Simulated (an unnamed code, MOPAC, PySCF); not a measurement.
Scan of H₂B, doublet: symmetric bend, bond length relaxed. Scanned: H-B-H angle. Other coordinates (B-H bond length) were minimised at PBE0/def2-TZVP.

Cartesian coordinates as functions of the variables (Å; names that start with a are angles):
```
B  0  0  0
H  r*sin(a/2)  0  r*cos(a/2)
H  -r*sin(a/2)  0  r*cos(a/2)
```

Computed with: CCSD(T)/cc-pVTZ = unnamed code with CCSD(T) on UHF/cc-pVTZ, frozen core; NEVPT2/cc-pVTZ = SC NEVPT2 on CASSCF(5,6)/cc-pVTZ, frozen core (unnamed code); CCSD/cc-pVTZ = CCSD on UHF/cc-pVTZ, frozen core run with the unnamed code; PM3, unrestricted, heats of formation (MOPAC); UKS-BP86/6-31G* = unrestricted BP86/6-31G*, spherical d run with PySCF; FCI/cc-pVTZ = full CI/cc-pVTZ, frozen core in the unnamed code.

Energies in kcal/mol, each method relative to its own lowest point.

```csv
a / °,CCSD(T)/cc-pVTZ,NEVPT2/cc-pVTZ,CCSD/cc-pVTZ,PM3,UKS-BP86/6-31G*,FCI/cc-pVTZ
170.18,7.3,6.9,7.4,2.7,6.9,7.3
161.77,5.7,5.5,5.8,1.8,5.5,5.7
149.11,2.7,2.6,2.8,0.4,2.8,2.7
138.01,0.6,0.6,0.7,0.0,0.7,0.7
129.23,0.0,0.0,0.0,0.7,0.0,0.0
120.63,0.6,0.6,0.6,2.4,0.4,0.6
107.58,4.4,4.4,4.4,7.1,3.8,4.3
98.43,9.4,9.4,9.5,12.1,8.5,9.4
91.03,15.2,15.0,15.3,17.5,14.0,15.1
80.09,26.6,26.4,26.9,—,25.2,26.6
71.88,37.8,37.4,38.1,—,36.2,37.7
60,58.0,57.6,58.5,—,56.4,57.8
```

Problem. Order the methods in the basis of the full CI by their root-mean-square error against it, after the best constant shift.

Solution. CCSD(T)/cc-pVTZ 0.04, NEVPT2/cc-pVTZ 0.13, CCSD/cc-pVTZ 0.19 (kcal/mol).

Dashes: no converged value, or the column stops at the first point that the program doubted or that broke a chosen test of continuity, which isn't proof of a fault.

The scan ran from 180.0 to 60.0; beyond the range shown the relaxed coordinates jump or full CI changes its symmetry label.
